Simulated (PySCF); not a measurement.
Gas-phase reaction: 2 SnO₂ + 2 N₂O → Sn₂O₂ + 4 NO

Energies from PySCF, thermal terms from the rigid-rotor harmonic-oscillator model, ideal gas at 1 bar. † marks an energy on the PBE0/def2-TZVP geometry and frequencies; other levels use their own. Open shells (unrestricted): NO (multiplicity 2, electronic degeneracy 4); the rest are closed-shell singlets. Spin-orbit splitting is ignored; it lowers the true energy and changes the entropy of NO. B3LYP is the form with VWN-RPA correlation. Sn: scalar-relativistic def2 core potential, no spin-orbit coupling. SnO₂, Sn₂O₂: computed as isolated molecules; such fragments, hydroxides, amides, oligomers or adducts are transient or little studied in the gas. The harmonic model lacks anharmonicity and excited electronic states, which grow with temperature; levels with a mode under 35 cm⁻¹ are left out.

ΔH° and ΔS° at 298 K: B3LYP/def2-TZVP† -131 kJ, 208 J/K; PBE0/def2-SVP† -221 kJ, 208 J/K; PBE0/def2-TZVP -123 kJ, 208 J/K; r2SCAN/def2-TZVP† -54 kJ, 208 J/K; ωB97M-V/def2-TZVP† -202 kJ, 208 J/K.

Question: With the heat capacities included, give log10 K (1 bar) at 500, 1000, 1200, 1400, 1800 K from B3LYP/def2-TZVP†, PBE0/def2-SVP†, PBE0/def2-TZVP, r2SCAN/def2-TZVP†, ωB97M-V/def2-TZVP†.

Answer: 
```tsv
T (K)	B3LYP/def2-TZVP†	PBE0/def2-SVP†	PBE0/def2-TZVP	r2SCAN/def2-TZVP†	ωB97M-V/def2-TZVP†
500	24.6	34.0	23.8	16.5	32.0
1000	17.6	22.4	17.2	13.6	21.4
1200	16.4	20.4	16.1	13.1	19.6
1400	15.6	18.9	15.3	12.7	18.2
1800	14.4	17.0	14.2	12.1	16.4
```
